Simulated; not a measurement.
# Al2Se2 monolayer in a perpendicular field

Aim: how the Al2Se2 monolayer screens a field along its normal, and what the field does to its bands. A positive field points along +c.

Program: an electronic-structure code. Level of theory: plane-wave DFT, PBE-D3(BJ), built-in PAW (set soft_1); PAW set soft_1. Results are calculated unless marked as measured.

## (1) Set-up

The cell holds 4 atoms: 2 Se and 2 Al. Its edges and angles: a = 3.806 Å, b = 3.806 Å, c = 40.040 Å, α = 90.0°, β = 90.0°, γ = 120.0°. Vacuum lies along c.

Coordinates:

```cif
data_structure
_symmetry_space_group_name_H-M 'P 1'
_symmetry_Int_Tables_number 1
_cell_length_a 3.8064
_cell_length_b 3.8064
_cell_length_c 40.0404
_cell_angle_alpha 90.000
_cell_angle_beta 90.000
_cell_angle_gamma 120.000
_cell_volume 502.41
loop_
_atom_site_label
_atom_site_type_symbol
_atom_site_fract_x
_atom_site_fract_y
_atom_site_fract_z
_atom_site_occupancy
Se1 Se 0.33333 0.66667 0.44330 1
Al2 Al 0.00000 0.00000 0.46978 1
Al3 Al 0.00000 0.00000 0.53022 1
Se4 Se 0.33333 0.66667 0.55670 1
```

## (2) Relaxing the slab

The starting cell is a guess, so the in-plane lattice and the atoms are relaxed first, with the slab cut off from its images along the normal.

input.yaml reads:

```yaml
crystal:
  lattice:
    - [3.8064, 0.0, 0.0]
    - [-1.9032, 3.296439097, 0.0]
    - [0.0, 0.0, 40.04041475]
  atoms:
    - { symbol: Se, position: [0.3333333333, 0.6666666667, 0.4433021014] }
    - { symbol: Al, position: [0.0, 0.0, 0.4697805328] }
    - { symbol: Al, position: [0.0, 0.0, 0.5302194672] }
    - { symbol: Se, position: [0.3333333333, 0.6666666667, 0.5566978986] }
  periodic: [true, true, false]
kpoints:
  mp_grid: { grid: [12, 12, 1] }
hamiltonian:
  xc: pbe
  dispersion: d3bj
  pseudopotentials: { kind: paw, paw: { folder: soft_1 } }
scf:
  occupations: { method: fermi_dirac, width: 0.05 }
  convergence: { dr2_threshold: 1.0e-09 }
relax:
  f_tol: 0.004
  max_steps: 90
  cell: {}
output:
  write_potential: true
  write_density: true
  volumetric_format: npy
```

Run with:

```sh
> dft run input.yaml --threads 2 --pin off --max-ram 3072MiB --backend cpu --events-out ev --progress --plain --runs-dir out
```

Numbers of over 12 decimals in the logs are rounded to 6 here.

Log:

```text
Warning: relax.cell: scf.convergence.dr2_threshold = 1e-9 eV is looser than the 1.89193583098e-10 eV advised for a relaxation that steers and ends on the stress (1e-10 eV for each atom of the cell: 4, times the square of relax.cell.stress_2d_tol = 0.05 N/m over 14.5 Å (the atoms' height at the walk's start and 5 Å past either face), 3.439e-2 GPa, over a crystal's default 0.05). What an SCF threshold leaves in a stress goes as its square root, and in the free energy as the threshold itself, and one threshold admits the most on a small cell: [figures from the program's tests cut] Set scf.convergence.dr2_threshold to 1.89193583098e-10 eV or tighter. [rest of the remark cut]
Engine: dft, aarch64-unknown-linux-gnu
Pseudopotentials: kind: paw
Pseudopotential: Se, paw, valence charge 16, recommended cutoff 420 eV (normal), soft_1/Se.paw
Pseudopotential: Al, paw, valence charge 3, recommended cutoff 420 eV (normal), soft_1/Al.paw
Functional definition: PBE
  parameter kappa = 0.804
  parameter beta = 0.066725
  exchange = pbe_x(kappa = kappa, mu = beta*pi^2/3)
  correlation = pbe_c(beta = beta)
Crystal: 4 atoms, lattice volume = 502.410 Å³
Basis set: ecut = 420 eV, 9841 PW (Γ), exchange–correlation on 54×54×540 points (8 copies of the dense FFT grid, shifted against one another)
Bands: 23, of which v1, the nominal top of the filled ones, is band 19 counted from 1 (18 counted from 0)
Symmetry: 12 space group operations
Space group: P-6m2 (ITA 187), of the structure as read, at distance tolerance 7.9e-5 Å
k-points: 19 of 144 (time reversal used)
Non-local potential: Se, projectors of the file, l = 0: 2, l = 1: 2, l = 2: 3, l = 3: 1
Non-local potential: Al, projectors of the file, l = 0: 2, l = 1: 2, l = 2: 1
PAW form: soft (Blöchl's): semilocal exchange-correlation on the pseudo side does not see the compensation charge
PAW one-centre angular grid: Se, 590 points (default); XC on 64 Gauss nodes
PAW one-centre angular grid: Al, 110 points (default); XC on 64 Gauss nodes
Initial density: superposition of atomic densities (neutral atoms: chi_scale 0, normalization atom)
Initial wavefunctions: pseudopotential atomic-orbital guess
Functional: x = pbe(κ = 0.804, μ = 0.219515), c = pbe(β = 0.066725)
SCF iter   1: F=—  HF=-12017.138303 eV  |F-HF|=—  |Δ(HF+E_count)|=         —  Δρ=1.54e-2  dr2=1.45e0  ethr=3.10e-3  ⟨swp⟩=13.7  Hψ=2979  notcnv=0
preconditioner: auto → Resta (q_TF=auto, 1.774 Å⁻¹)  ε∞=1.6  [insulator: Δε(μ)=1.953 eV  Ē_g=9.234 eV  σ=0.050 eV  W_gap=1.00  n_scr=22 (ndim 8)  ℏωp=7.0 eV  f_vac=0.778  D(μ)=0.00/eV (n_scr^D=0)  ε∞_Penn≈1.6  vacuum switching on, ρ_ref=6.2e-3 e/Å³]
SCF iter   2: F=—  HF=-12016.818875 eV  |F-HF|=—  |Δ(HF+E_count)|=   3.19e-1  Δρ=7.20e-3  dr2=2.48e-1  ethr=3.10e-3  ⟨swp⟩=2.9  Hψ=812  notcnv=0
SCF iter   3: F=—  HF=-12016.774349 eV  |F-HF|=—  |Δ(HF+E_count)|=   4.45e-2  Δρ=1.36e-3  dr2=1.20e-2  ethr=6.52e-4  ⟨swp⟩=3.7  Hψ=910  notcnv=0
SCF iter   4: F=—  HF=-12016.772487 eV  |F-HF|=—  |Δ(HF+E_count)|=   1.86e-3  Δρ=3.49e-4  dr2=1.32e-3  ethr=3.17e-5  ⟨swp⟩=3.6  Hψ=997  notcnv=0
SCF iter   5: F=—  HF=-12016.772679 eV  |F-HF|=—  |Δ(HF+E_count)|=   1.93e-4  Δρ=2.19e-4  dr2=8.97e-4  ethr=3.47e-6  ⟨swp⟩=3.6  Hψ=903  notcnv=0
SCF iter   6: F=—  HF=-12016.772531 eV  |F-HF|=—  |Δ(HF+E_count)|=   1.49e-4  Δρ=6.01e-5  dr2=4.20e-5  ethr=2.36e-6  ⟨swp⟩=2.1  Hψ=536  notcnv=0
SCF iter   7: F=—  HF=-12016.772494 eV  |F-HF|=—  |Δ(HF+E_count)|=   3.73e-5  Δρ=9.62e-6  dr2=1.78e-6  ethr=1.10e-7  ⟨swp⟩=3.2  Hψ=735  notcnv=0
SCF iter   8: F=—  HF=-12016.772503 eV  |F-HF|=—  |Δ(HF+E_count)|=   9.31e-6  Δρ=1.12e-6  dr2=1.26e-8  ethr=4.68e-9  ⟨swp⟩=3.2  Hψ=751  notcnv=0
SCF iter   9: F=-12016.772503 eV  HF=-12016.772503 eV  |F-HF|=2.38e-10  |Δ(HF+E_count)|=  9.42e-10  Δρ=2.50e-7  dr2=9.77e-10  ethr=2.63e-12  ⟨swp⟩=12.3  Hψ=3245  notcnv=0
SCF 1 converged in 9 iterations: F = -12016.772503 eV  dr2 = 9.77e-10
  greatest PAW one-centre occupation: 1.000 electrons in one spin orbital (limit 2), on the Se atom at site 3 (counted from 0), in its partial waves of l = 2
relax step   1: F+E_penalty+E_count = -12016.77250296 eV  Δ(F+E_penalty+E_count) = +0.000e0 eV  max|allowed force component| = 6.129e-1 eV/Å  Δτ_max = 0.0000 Å  P = -0.057 N/m  Ω = 502.410 Å³  fix = [c, alpha, beta]  reactions: c -0.000 N/m  (9 SCF iters, accepted)
Crystal: 4 atoms, lattice volume = 488.249 Å³
Basis set: ecut = 420 eV, 9601 PW (Γ), exchange–correlation on 54×54×540 points (8 copies of the dense FFT grid, shifted against one another)
Initial density: handed on by an earlier stage of this run
Initial wavefunctions: those handed on with the density
iter 1 solved again at ethr=3.43e-4 eV; its pass at ethr=3.10e-3 eV (dr2=1.30e-1 eV) is discarded
SCF iter   1: F=—  HF=-12016.941482 eV  |F-HF|=—  |Δ(HF+E_count)|=         —  Δρ=4.07e-3  dr2=1.34e-1  ethr=3.43e-4  ⟨swp⟩=2.1  Hψ=3729  notcnv=0
preconditioner: auto → Resta (q_TF=auto, 1.783 Å⁻¹)  ε∞=1.6  [insulator: Δε(μ)=2.057 eV  Ē_g=8.908 eV  σ=0.050 eV  W_gap=1.00  n_scr=22 (ndim 8)  ℏωp=7.1 eV  f_vac=0.774  D(μ)=0.00/eV (n_scr^D=0)  ε∞_Penn≈1.6  vacuum switching on, ρ_ref=5.8e-3 e/Å³]
SCF iter   2: F=—  HF=-12016.921952 eV  |F-HF|=—  |Δ(HF+E_count)|=   1.95e-2  Δρ=1.86e-3  dr2=4.20e-2  ethr=3.43e-4  ⟨swp⟩=3.7  Hψ=734  notcnv=0
SCF iter   3: F=—  HF=-12016.914923 eV  |F-HF|=—  |Δ(HF+E_count)|=   7.03e-3  Δρ=1.13e-3  dr2=7.04e-3  ethr=1.11e-4  ⟨swp⟩=3.3  Hψ=930  notcnv=0
SCF iter   4: F=—  HF=-12016.914518 eV  |F-HF|=—  |Δ(HF+E_count)|=   4.05e-4  Δρ=4.42e-4  dr2=7.75e-4  ethr=1.85e-5  ⟨swp⟩=2.4  Hψ=601  notcnv=0
SCF iter   5: F=—  HF=-12016.914536 eV  |F-HF|=—  |Δ(HF+E_count)|=   1.82e-5  Δρ=1.03e-4  dr2=8.11e-5  ethr=2.04e-6  ⟨swp⟩=3.1  Hψ=957  notcnv=0
SCF iter   6: F=—  HF=-12016.914598 eV  |F-HF|=—  |Δ(HF+E_count)|=   6.16e-5  Δρ=1.94e-5  dr2=4.34e-6  ethr=2.14e-7  ⟨swp⟩=3.1  Hψ=892  notcnv=0
SCF iter   7: F=—  HF=-12016.914597 eV  |F-HF|=—  |Δ(HF+E_count)|=   1.34e-6  Δρ=4.45e-6  dr2=1.06e-7  ethr=1.14e-8  ⟨swp⟩=3.1  Hψ=756  notcnv=0
SCF iter   8: F=—  HF=-12016.914605 eV  |F-HF|=—  |Δ(HF+E_count)|=   8.69e-6  Δρ=1.43e-6  dr2=1.09e-8  ethr=2.78e-10  ⟨swp⟩=2.5  Hψ=836  notcnv=0
SCF iter   9: F=-12016.914605 eV  HF=-12016.914605 eV  |F-HF|=9.13e-10  |Δ(HF+E_count)|=   6.37e-9  Δρ=2.61e-7  dr2=9.94e-10  ethr=2.63e-12  ⟨swp⟩=9.6  Hψ=3399  notcnv=0
SCF 2 converged in 9 iterations: F = -12016.914605 eV  dr2 = 9.94e-10
relax step   2: F+E_penalty+E_count = -12016.91460531 eV  Δ(F+E_penalty+E_count) = -1.421e-1 eV  max|allowed force component| = 3.112e-1 eV/Å  Δτ_max = 0.1945 Å  P = -0.925 N/m  Ω = 488.249 Å³  energy of the carried Pulay correction = +2.579e-4 eV  fix = [c, alpha, beta]  reactions: c -0.000 N/m  (9 SCF iters, accepted)
Crystal: 4 atoms, lattice volume = 486.904 Å³
Basis set: ecut = 420 eV, 9541 PW (Γ), exchange–correlation on 54×54×540 points (8 copies of the dense FFT grid, shifted against one another)
iter 1 solved again at ethr=3.70e-6 eV; its pass at ethr=3.10e-3 eV (dr2=1.41e-3 eV) is discarded
SCF iter   1: F=—  HF=-12016.921850 eV  |F-HF|=—  |Δ(HF+E_count)|=         —  Δρ=2.97e-4  dr2=1.39e-3  ethr=3.70e-6  ⟨swp⟩=2.4  Hψ=3195  notcnv=0
preconditioner: auto → Resta (q_TF=auto, 1.784 Å⁻¹)  ε∞=1.6  [insulator: Δε(μ)=2.036 eV  Ē_g=8.893 eV  σ=0.050 eV  W_gap=1.00  n_scr=22 (ndim 8)  ℏωp=7.1 eV  f_vac=0.777  D(μ)=0.00/eV (n_scr^D=0)  ε∞_Penn≈1.6  vacuum switching on, ρ_ref=5.7e-3 e/Å³]
SCF iter   2: F=—  HF=-12016.921624 eV  |F-HF|=—  |Δ(HF+E_count)|=   2.26e-4  Δρ=1.79e-4  dr2=4.78e-4  ethr=3.66e-6  ⟨swp⟩=2.5  Hψ=564  notcnv=0
SCF iter   3: F=—  HF=-12016.921544 eV  |F-HF|=—  |Δ(HF+E_count)|=   8.00e-5  Δρ=8.93e-5  dr2=5.49e-5  ethr=1.26e-6  ⟨swp⟩=2.8  Hψ=605  notcnv=0
SCF iter   4: F=—  HF=-12016.921608 eV  |F-HF|=—  |Δ(HF+E_count)|=   6.36e-5  Δρ=2.75e-5  dr2=3.44e-6  ethr=1.44e-7  ⟨swp⟩=2.3  Hψ=630  notcnv=0
SCF iter   5: F=—  HF=-12016.921617 eV  |F-HF|=—  |Δ(HF+E_count)|=   9.32e-6  Δρ=6.21e-6  dr2=1.77e-7  ethr=9.05e-9  ⟨swp⟩=3.3  Hψ=966  notcnv=0
SCF iter   6: F=—  HF=-12016.921617 eV  |F-HF|=—  |Δ(HF+E_count)|=   9.25e-8  Δρ=8.19e-7  dr2=3.85e-9  ethr=4.66e-10  ⟨swp⟩=3.5  Hψ=951  notcnv=0
SCF iter   7: F=-12016.921617 eV  HF=-12016.921617 eV  |F-HF|=1.94e-9  |Δ(HF+E_count)|=   9.59e-9  Δρ=2.64e-7  dr2=2.73e-10  ethr=2.63e-12  ⟨swp⟩=11.3  Hψ=2881  notcnv=0
SCF 3 converged in 7 iterations: F = -12016.921617 eV  dr2 = 2.73e-10
relax step   3: F+E_penalty+E_count = -12016.92161704 eV  Δ(F+E_penalty+E_count) = -7.012e-3 eV  max|allowed force component| = 5.643e-2 eV/Å  Δτ_max = 0.0133 Å  P = -0.412 N/m  Ω = 486.904 Å³  energy of the carried Pulay correction = +2.828e-4 eV  fix = [c, alpha, beta]  reactions: c -0.000 N/m  (7 SCF iters, accepted)
[...]
relax step   4: F+E_penalty+E_count = -12016.92277747 eV  Δ(F+E_penalty+E_count) = -1.160e-3 eV  max|allowed force component| = 9.642e-3 eV/Å  Δτ_max = 0.0040 Å  P = -0.064 N/m  Ω = 484.012 Å³  energy of the carried Pulay correction = +3.365e-4 eV  fix = [c, alpha, beta]  reactions: c -0.000 N/m  (7 SCF iters, accepted)
[...]
relax step   5: F+E_penalty+E_count = -12016.92283460 eV  Δ(F+E_penalty+E_count) = -5.713e-5 eV  max|allowed force component| = 3.106e-3 eV/Å  Δτ_max = 0.0013 Å  P = -0.003 N/m  Ω = 483.316 Å³  energy of the carried Pulay correction = +3.495e-4 eV  fix = [c, alpha, beta]  reactions: c -0.000 N/m  (6 SCF iters, accepted)
Basis set: ecut = 420 eV, 9493 PW (Γ), exchange–correlation on 50×50×540 points (8 copies of the dense FFT grid, shifted against one another)
Initial wavefunctions: pseudopotential atomic-orbital guess (no wavefunctions were taken with the density)
iter 1 solved again at ethr=2.10e-7 eV; its pass at ethr=3.10e-3 eV (dr2=7.97e-5 eV) is discarded
SCF iter   1: F=—  HF=-12016.922462 eV  |F-HF|=—  |Δ(HF+E_count)|=         —  Δρ=9.72e-6  dr2=8.97e-8  ethr=2.10e-7  ⟨swp⟩=5.8  Hψ=4650  notcnv=0
preconditioner: auto → Resta (q_TF=auto, 1.786 Å⁻¹)  ε∞=1.6  [insulator: Δε(μ)=2.049 eV  Ē_g=8.920 eV  σ=0.050 eV  W_gap=1.00  n_scr=22 (ndim 8)  ℏωp=7.2 eV  f_vac=0.777  D(μ)=0.00/eV (n_scr^D=0)  ε∞_Penn≈1.6  vacuum switching on, ρ_ref=5.8e-3 e/Å³]
SCF iter   2: F=—  HF=-12016.922542 eV  |F-HF|=—  |Δ(HF+E_count)|=   8.00e-5  Δρ=4.81e-6  dr2=2.86e-8  ethr=2.36e-10  ⟨swp⟩=4.1  Hψ=1149  notcnv=0
SCF iter   3: F=—  HF=-12016.922543 eV  |F-HF|=—  |Δ(HF+E_count)|=   9.85e-8  Δρ=1.58e-6  dr2=4.09e-8  ethr=7.51e-11  ⟨swp⟩=3.4  Hψ=885  notcnv=0
SCF iter   4: F=-12016.922543 eV  HF=-12016.922543 eV  |F-HF|=9.28e-10  |Δ(HF+E_count)|=   4.04e-9  Δρ=5.70e-7  dr2=3.83e-10  ethr=2.63e-12  ⟨swp⟩=14.5  Hψ=3822  notcnv=0
SCF 6 converged in 4 iterations: F = -12016.922543 eV  dr2 = 3.83e-10
relax step   6: F+E_penalty+E_count = -12016.92254257 eV  Δ(F+E_penalty+E_count) = +2.920e-4 eV  max|allowed force component| = 3.154e-3 eV/Å  Δτ_max = 0.0000 Å  P = -0.006 N/m  Ω = 483.316 Å³  fix = [c, alpha, beta]  reactions: c -0.000 N/m  stress off target by 5.97e-3 N/m on what of the cell is left free  SCF on the basis re-selected at this cell (its energy is not comparable with the rows above)  (4 SCF iters)
basis re-selected at this cell: Δ(F+E_penalty+E_count) = +2.920e-4 eV, ΔP = -0.003 N/m vs the last step (what re-selecting the basis moved, of the pressure what is left beyond the Pulay correction that the steps carried, after the strain that the cell walked since its last selection, with what the two solves' SCF thresholds leave and, on support functions, any second-order correction that the steps lacked; it is no measure of the basis error at this ecutwfc). The dense FFT grid was sized anew with the basis: this SCF ran on 25×25×270 points, the steps before it on 27×27×270, so part of this shift can come from that change (see relax.cell in the input reference). [rest of the remark cut]
SCF converged after 4 iterations
Free energy (F): -12016.922543 eV
Harris-Foulkes:  -12016.922543 eV  (|F-HF|=9.28e-10)
Internal energy: -12016.922543 eV  (E = F + TS)
E sigma→0 (E₀):  -12016.922543 eV
Fermi energy:    -4.804897 eV
--- Per-component energies (eV) ---
  E_band       = -1243.040058
  E_kinetic    = 266.262008
  E_local      = -85368.033470  (includes V_loc(G=0)·N_el)
  E_nonlocal   = -688.911748
  E_hartree    = 42584.581403
  E_xc         = -245.259056
  E_vxc        = -238.537051  (∫ρ·V_xc dr)
  E_paw        = -5198.792340  (= ΣΔE_a)
  E_vpaw       = -382.983093  (= ΣTr[D̂ρ^β])
  E_aug_tail   = -0.000707  (compensation charges beyond the density's cutoff)
  E_ewald      = 36634.105281
  E_disp       = -0.873914  (pairwise vdW)
  E_smearing   = -0.000000  (= −TS)
  E_closure    = 0.000000  (closes the sum)
  Σ components = -12016.922543   (vs F -12016.922543, Δ=0.00e0)
--- Forces (eV/Å), atoms counted from 1 ---
  atom   1  Se     0.00000000    -0.00000000    -0.00033754
  atom   2  Al    -0.00000000     0.00000000     0.00315435
  atom   3  Al    -0.00000000     0.00000000    -0.00315435
  atom   4  Se     0.00000000    -0.00000000     0.00033754
  max |Σ_I F_I| component: 1.01e-16 eV/Å
--- 2D stress c σ (N/m, compression-positive) ---
       -0.005965      -0.000000       0.000000
       -0.000000      -0.005965       0.000000
        0.000000       0.000000       0.000000
  P = ½ c Tr σ = -0.0060 N/m
--- Band table (eV; the first three rows and the last of 19) ---
  k-point 0: bands = [... 15 lower, -6.5575, -6.4896, -6.4896, -6.0372, -2.8660, -2.1840, -0.7060, -0.7060]
  k-point 1: bands = [... 15 lower, -6.9802, -6.6613, -6.5866, -5.9481, -2.4317, -1.7868 (-1.7867°), -1.0568, -0.5766]
  k-point 2: bands = [... 15 lower, -7.8557, -6.9184, -6.8289, -5.8794, -2.1262, -1.8639, -0.6563, -0.4754]
  k-point 18: bands = [... 15 lower, -9.4940, -7.9624, -7.3146, -6.8160, -3.7938, -1.6104, -1.5542, -0.5512]
  ° read free of the cell's end (the report's vacuum.weakly_bound_levels)
--- Relaxed structure (5 steps of the walk, 5 accepted, 1 SCFs on fresh bases) ---
  F+E_penalty+E_count = -12016.92254257 eV   max|allowed force component| = 3.154e-3 eV/Å   (the final SCF, on the basis selected at the relaxed cell)
  cell:  # Å, volume = 483.3160 Å³
    - [3.733369, 0.0, 0.0]
    - [-1.866685, 3.233193, 0.0]
    - [0.0, 0.0, 40.04041475]
  atoms:
    - { symbol: Se, position: [0.333333, 0.666667, 0.438644] }
    - { symbol: Al, position: [0, -2.775557561562892e-17, 0.467972] }
    - { symbol: Al, position: [0, -2.775557561562892e-17, 0.532028] }
    - { symbol: Se, position: [0.333333, 0.666667, 0.561356] }
```

The job ended after 64 s (2 threads of Arm Neoverse V1, shared host; peak memory 0.66 GiB; 2.1 min of CPU time).

The steps of the relaxation:

```
step  energy less that of the first step (eV)  largest force component (eV/Å)  volume (Å³)
   1                                   0.0000                          0.6129       502.41
   2                                  -0.1421                          0.3112       488.25
   3                                  -0.1491                          0.0564       486.90
   4                                  -0.1503                          0.0096       484.01
   5                                  -0.1503                          0.0031       483.32
  6*                                  -0.1500                          0.0032       483.32
```

Relaxation steps marked * repeat the geometry before them on a plane-wave basis chosen anew for their cell, so energy and pressure can jump there.

The run keeps the 12 symmetry operations that it works with, so distortions that break them were not tested.

```
cell as run  before  after  change
      a (Å)   3.806  3.733  -1.9 %
      b (Å)   3.806  3.733  -1.9 %
```

The atoms that moved most (Å, along periodic axes as changes of fractional coordinates times the final cell, across vacuum about the mean position):

```
atom     dx     dy      dz  length
 Se4  0.000  0.000   0.187   0.187
 Se1  0.000  0.000  -0.187   0.187
 Al2  0.000  0.000  -0.072   0.072
 Al3  0.000  0.000   0.072   0.072
```

The relaxed structure:

```xyz
4
Lattice="3.7334 0.0000 0.0000 -1.8667 3.2332 0.0000 0.0000 0.0000 40.0404" Properties=species:S:1:pos:R:3
Se    0.0000    2.1555   17.5635
Al    0.0000    0.0000   18.7378
Al    0.0000    0.0000   21.3026
Se    0.0000    2.1555   22.4769
```

This step gave:

```
gap on the k-mesh : 2.049 eV
```

The lattice constant a goes from 3.806 to 3.733 Å.

(Continued in part 2 of 2.)

[Logs are printed without paths, hosts, clocks, repeated set-up lines and the standing remarks that a program may print on its own settings, such as how far it seeks lower states.]

[Hosts, paths, dates, database ids (printed as entryN), source tags and the programs' standing remarks are cut or masked in the printed files.]

[Maps of the electrostatic potential energy from the program leave out the sawtooth potential of an applied field or a dipole correction, so their vacuum need not be flat; planar profiles and work functions include it.]
